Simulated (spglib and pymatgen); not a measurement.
Total pair distribution g(r) of the ideal crystal, all pairs weighted alike, broadened by a Gaussian of σ = 0.08 Å:

```json
[
 {"r (Å)": "2.2", "g(r)": "0.00"},
 {"r (Å)": "2.3", "g(r)": "0.01"},
 {"r (Å)": "2.4", "g(r)": "0.23"},
 {"r (Å)": "2.5", "g(r)": "0.81"},
 {"r (Å)": "2.6", "g(r)": "0.69"},
 {"r (Å)": "2.7", "g(r)": "1.15"},
 {"r (Å)": "2.8", "g(r)": "3.39"},
 {"r (Å)": "2.9", "g(r)": "2.90"},
 {"r (Å)": "3.0", "g(r)": "1.34"},
 {"r (Å)": "3.1", "g(r)": "1.66"},
 {"r (Å)": "3.2", "g(r)": "1.85"},
 {"r (Å)": "3.3", "g(r)": "0.67"},
 {"r (Å)": "3.4", "g(r)": "0.56"},
 {"r (Å)": "3.5", "g(r)": "0.99"},
 {"r (Å)": "3.6", "g(r)": "0.99"},
 {"r (Å)": "3.7", "g(r)": "1.59"},
 {"r (Å)": "3.8", "g(r)": "2.43"},
 {"r (Å)": "3.9", "g(r)": "2.38"},
 {"r (Å)": "4.0", "g(r)": "0.67"},
 {"r (Å)": "4.1", "g(r)": "0.04"},
 {"r (Å)": "4.2", "g(r)": "0.00"},
 {"r (Å)": "4.3", "g(r)": "0.03"},
 {"r (Å)": "4.4", "g(r)": "0.30"},
 {"r (Å)": "4.5", "g(r)": "0.56"},
 {"r (Å)": "4.6", "g(r)": "0.25"},
 {"r (Å)": "4.7", "g(r)": "0.46"},
 {"r (Å)": "4.8", "g(r)": "1.41"},
 {"r (Å)": "4.9", "g(r)": "1.59"},
 {"r (Å)": "5.0", "g(r)": "1.00"},
 {"r (Å)": "5.1", "g(r)": "0.59"},
 {"r (Å)": "5.2", "g(r)": "0.77"},
 {"r (Å)": "5.3", "g(r)": "1.18"},
 {"r (Å)": "5.4", "g(r)": "1.83"},
 {"r (Å)": "5.5", "g(r)": "1.79"},
 {"r (Å)": "5.6", "g(r)": "0.99"},
 {"r (Å)": "5.7", "g(r)": "1.17"},
 {"r (Å)": "5.8", "g(r)": "0.71"},
 {"r (Å)": "5.9", "g(r)": "0.31"},
 {"r (Å)": "6.0", "g(r)": "0.49"}
]
```

Q: To which candidate does the pair distribution belong?
A. Cu3AsS3, I-43m (No. 217), a = b = c = 9.9654 Å, α = β = γ = 90.00°
B. Gd2S2O, P2₁/c (No. 14), a = 8.3550 Å, b = 6.9994 Å, c = 6.9278 Å, α = γ = 90.00°, β = 99.22°
C. Eu3(AsS4)2, R-3c, hexagonal axes (No. 167), a = b = 9.2009 Å, c = 27.5220 Å, α = β = 90.00°, γ = 120.00°
D. GdAsS, Pnma (No. 62), a = 17.1288 Å, b = 3.8452 Å, c = 3.8914 Å, α = β = γ = 90.00°

A: D, GdAsS, Pnma (No. 62), a = 17.1288 Å, b = 3.8452 Å, c = 3.8914 Å, α = β = γ = 90.00°

Other candidates: Eu3(AsS4)2, DFT-relaxed, Materials Project mp-559134; Gd2S2O, DFT-relaxed, Materials Project mp-561849; Cu3AsS3, DFT-relaxed, Materials Project mp-504884.

Coordinates from mp-1101897 of the Materials Project (computed, not measured). By spglib and pymatgen, symprec 0.01 Å.
